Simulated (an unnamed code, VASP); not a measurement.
**MgB2: VASP beside the unnamed code**

Aim: how closely do two programs agree when they are given the same cell, functional and k mesh?

Main program and level: unnamed code; plane waves, with VASP 6.6.1 beside it; zone-centre phonons at r2SCAN.

**1. Set-up**

It takes space group P6/mmm (No. 191, hexagonal). The conventional cell has a = 3.070 Å, b = 3.070 Å, c = 3.493 Å, α = 90.00°, β = 90.00°, γ = 120.00°. Nearest to Mg lie 12 B at 2.49 Å. B has 3 B at 1.77 Å and 6 Mg at 2.49 Å nearest. Farther neighbours are not listed.

**2. The unnamed code: zone-centre phonons, r2SCAN**

The unnamed code runs on its default PAW (the set named soft_2) files.

Second derivatives magnify differences that forces hide, and they need a tight electronic threshold.

Contents of input.yaml:

```yaml
crystal:
  lattice:
    - [3.0701331653, 0.0, 0.0]
    - [-1.5350665826, 2.6588133142, 0.0]
    - [0.0, 0.0, 3.4933733688]
  atoms:
    - { symbol: Mg, position: [0.0, 0.0, 0.0] }
    - { symbol: B, position: [0.6666666667, 0.3333333333, 0.5] }
    - { symbol: B, position: [0.3333333333, 0.6666666667, 0.5] }
hamiltonian:
  xc: r2scan
  pseudopotentials: { kind: paw }
kpoints:
  mp_grid: { grid: [12, 12, 10] }
scf:
  occupations: { method: gaussian, width: 0.05 }
phonons:
  method: dfpt
  qpoints: [[0, 0, 0]]
```

Started as:

```console
> dft run input.yaml --threads 4 --pin off --max-ram 9216MiB --backend cpu --events-out ev --progress --plain --runs-dir out
```

Numbers of over 12 decimals in the logs are rounded to 6 here.

The log of the run:

```text
Engine: dft, aarch64-unknown-linux-gnu
Pseudopotentials: kind: paw
Pseudopotential: Mg, paw, valence charge 10, recommended cutoff 500 eV (meta_gga), Mg.paw
Pseudopotential: B, paw, valence charge 3, recommended cutoff 500 eV (meta_gga), B.paw
Functional definition: r2SCAN
  parameter k0 = 0.174
  parameter k1 = 0.065
  parameter a1 = 4.9479
  exchange = r2scan_x(k0 = k0, k1 = k1, a1 = a1)
  correlation = r2scan_c
Crystal: 3 atoms, lattice volume = 28.516 Å³
Basis set: ecut = 500 eV, 745 PW (Γ), exchange–correlation on 120×120×135 points (125 copies of the dense FFT grid, shifted against one another)
Bands: 12, of which v1, the nominal top of the filled ones, is band 8 counted from 1 (7 counted from 0)
Symmetry: 24 space group operations
k-points: 398 of 1440 (irreducible under 2 space group operations, time reversal used)
Non-local potential: Mg, projectors of the file, l = 0: 3, l = 1: 2, l = 2: 1
Non-local potential: B, projectors of the file, l = 0: 2, l = 1: 2, l = 2: 1
PAW form: soft (Blöchl's): semilocal exchange-correlation on the pseudo side does not see the compensation charge
PAW frozen core: Mg, regenerated for the run's functional (the file was generated under x = pbe(κ = 0.804, μ = 0.219515), c = pbe(β = 0.066725))
PAW frozen core: B, regenerated for the run's functional (the file was generated under x = pbe(κ = 0.804, μ = 0.219515), c = pbe(β = 0.066725))
PAW one-centre angular grid: Mg, 302 points (default); XC on 224 Gauss nodes
PAW one-centre angular grid: B, 302 points (default); XC on 160 Gauss nodes
Initial density: superposition of atomic densities (neutral atoms: chi_scale 0, normalization atom), corrected by the library's trained network
Initial wavefunctions: pseudopotential atomic-orbital guess
Functional: x = r2scan, c = r2scan; τ floored in thin density (d = 2e-4 eV/Å³)
SCF iter   1: F=—  HF=-2239.992120 eV  |F-HF|=—  |Δ(HF+E_count)|=         —  Δρ=7.30e-3  dr2=4.96e-3  dr2_τ=2.26e-1  ethr=1.77e-3  ⟨swp⟩=5.6  Hψ=27681  notcnv=0
preconditioner: auto → none  [insulator: Δε(μ)=0.052 eV  Ē_g=12.101 eV  σ=0.050 eV  W_gap=0.51  n_scr=8 (ndim 8)  ℏωp=19.7 eV  f_vac=0.000  D(μ)=0.41/eV (n_scr^D=0)  ε∞_Penn≈3.6]
SCF iter   2: F=—  HF=-2240.055383 eV  |F-HF|=—  |Δ(HF+E_count)|=   6.33e-2  Δρ=3.33e-3  dr2=1.77e-3  dr2_τ=3.89e-5  ethr=3.10e-5  ⟨swp⟩=2.0  Hψ=12708  notcnv=0  defer=32
SCF iter   3: F=—  HF=-2240.055944 eV  |F-HF|=—  |Δ(HF+E_count)|=   5.61e-4  Δρ=9.23e-4  dr2=1.68e-4  dr2_τ=6.07e-6  ethr=1.10e-5  ⟨swp⟩=2.3  Hψ=6628  notcnv=0  defer=32
SCF iter   4: F=—  HF=-2240.055954 eV  |F-HF|=—  |Δ(HF+E_count)|=   1.00e-5  Δρ=1.50e-4  dr2=4.25e-6  dr2_τ=4.66e-7  ethr=1.05e-6  ⟨swp⟩=2.3  Hψ=6636  notcnv=0  defer=32
SCF iter   5: F=—  HF=-2240.055958 eV  |F-HF|=—  |Δ(HF+E_count)|=   4.05e-6  Δρ=2.23e-5  dr2=6.32e-8  dr2_τ=7.36e-9  ethr=2.65e-8  ⟨swp⟩=2.3  Hψ=6861  notcnv=0  defer=32
SCF iter   6: F=—  HF=-2240.055957 eV  |F-HF|=—  |Δ(HF+E_count)|=   7.79e-7  Δρ=3.79e-6  dr2=6.70e-9  dr2_τ=1.03e-10  ethr=3.95e-10  ⟨swp⟩=2.2  Hψ=7558  notcnv=0  defer=32
SCF iter   7: F=—  HF=-2240.055957 eV  |F-HF|=—  |Δ(HF+E_count)|=  1.89e-10  Δρ=1.03e-6  dr2=2.85e-10  dr2_τ=4.80e-12  ethr=4.19e-11  ⟨swp⟩=2.0  Hψ=6197  notcnv=0  defer=32
SCF iter   8: F=-2240.055957 eV  HF=-2240.055957 eV  |F-HF|=3.18e-12  |Δ(HF+E_count)|=  1.46e-10  Δρ=1.29e-7  dr2=3.14e-12  dr2_τ=9.38e-14  ethr=1.00e-12  ⟨swp⟩=4.7  Hψ=23233  notcnv=0
the search or the solves at the SCF's close seem to have found levels that the self-consistency loop had missed (the run counts 4). By its estimate they hold under 1e-12 electrons; where the run keeps them, the occupations were computed again with them
SCF 1 converged in 8 iterations: F = -2240.055957 eV  dr2 = 3.14e-12
  greatest PAW one-centre occupation: 1.000 electrons in one spin orbital (limit 2), on the Mg atom at site 0 (counted from 0), in its partial waves of l = 0
DFPT response loops at Γ: preconditioner auto → Kerker (q_TF=auto, 2.478 Å⁻¹) (partly filled bands, converged f_vac=0.000); β = 1.00, the filter's whole step (`scf.mixing.beta` (0.50) is not read by the response loops under this deck's `scf.mixing.preconditioner`; to damp them name `kerker` or `kerker_dos`, under which they read `scf.mixing.beta`, and type it under 1.00, their step now; both keys bind the ground state too); Broyden in place of MSR1
SCF converged after 8 iterations
Free energy (F): -2240.055957 eV
Harris-Foulkes:  -2240.055957 eV  (|F-HF|=3.18e-12)
Internal energy: -2240.055229 eV  (E = F + TS)
E sigma→0 (E₀):  -2240.055593 eV
Entropy (-TS):   -0.000728 eV (-0.243 meV/atom)
Fermi energy:    9.412458 eV
--- Per-component energies (eV) ---
  E_band       = -307.176799
  E_kinetic    = 173.858719
  E_local      = -1513.753344  (includes V_loc(G=0)·N_el)
  E_nonlocal   = 117.947923
  E_hartree    = 539.639587
  E_xc         = -90.933884
  E_vxc        = -123.170098  (∫ρ·V_xc dr)
  E_paw        = -455.787689  (= ΣΔE_a)
  E_vpaw       = -47.818247  (= ΣTr[D̂ρ^β])
  E_aug_tail   = -0.000005  (compensation charges beyond the density's cutoff)
  E_vtau       = 6.479089  (kinetic-family band-sum trace: ∫τ·v_τ [+ j·A + Jᵃ·Aᵃ] dr)
  E_ewald      = -1010.963444
  E_core_change = -0.063092  (= ΣΔE_core)
  E_smearing   = -0.000728  (= −TS)
  E_closure    = -0.000000  (closes the sum)
  Σ components = -2240.055957   (vs F -2240.055957, Δ=0.00e0)
--- Band table (eV; the first three rows and the last of 398) ---
  k-point 0: bands = [... 4 lower, -3.9071, 6.3137, 9.7986, 9.7986, 11.5188, 16.0953, 16.0953, 18.0240]
  k-point 1: bands = [... 4 lower, -3.8162, 5.6264, 9.8350, 9.8350, 12.4305, 16.1222, 16.1222, 18.0279]
  k-point 2: bands = [... 4 lower, -3.5550, 4.2948, 9.9329, 9.9329, 14.4345, 16.1948, 16.1948, 18.0387]
  k-point 397: bands = [... 4 lower, 0.5111, 4.0837, 5.1627, 5.2671, 9.3732, 14.8855, 19.6217, 20.5318]
--- Phonons (Γ-DFPT): 4 representative perturbations + reference, on 398 of 1440 k-points (Σ response iterations 24) ---
  k mesh reduced under 2 symmetry operations, with k and −k counted as one. Each operation leaves every solved perturbation unchanged. A smaller set is not considered because the functional reads the kinetic-energy density
  ASR residual: 2.988e-4 → 0.000e0 eV/Å²; symmetrization residual: 2.424e-6 eV/Å²
  ASR residual per site (eV/Å²): 2.99e-4 2.01e-4 2.01e-4
  Γ frequencies (cm⁻¹): 0.00 0.00 0.00 348.20 348.20 409.79 590.39 590.39 708.82
  non-analytic LO–TO correction: not included (Born effective charges unavailable; polar crystals: no LO–TO splitting at Γ)
--- Phonons (arbitrary-q DFPT): 1 explicit q-point ---
  q = [0, 0, 0] (of the zone-centre solve; hermiticity 4.10e-7, symmetrization 1.22e-9): -0.00 0.00 0.00 348.20 348.20 409.79 590.39 590.39 708.82
  sum rule: each row above includes the acoustic sum rule's correction from the zone centre's row sums; it moved no ω² by more than (2.25 cm⁻¹)²
```

Wall time 45 s (4 threads of Arm Neoverse V1, shared host); peak memory 1 GiB; 3 min of CPU time.

In the SCF lines HF is the Harris–Foulkes energy and dr2 the Hartree energy of the density residual, in eV; the loop may stop once dr2 is under the threshold and the program's other checks hold. Hψ counts applications of the Hamiltonian.

(Part 1 of 2 ends here.)

[Lines on the potential files, build, host, timing and source positions are cut from VASP's logs without a mark.]

[Logs are printed without paths, hosts, clocks, repeated set-up lines and the standing remarks that a program may print on its own settings, such as how far it seeks lower states.]

[Hosts, paths, dates, database ids (printed as entryN), source tags and the programs' standing remarks are cut or masked in the printed files.]
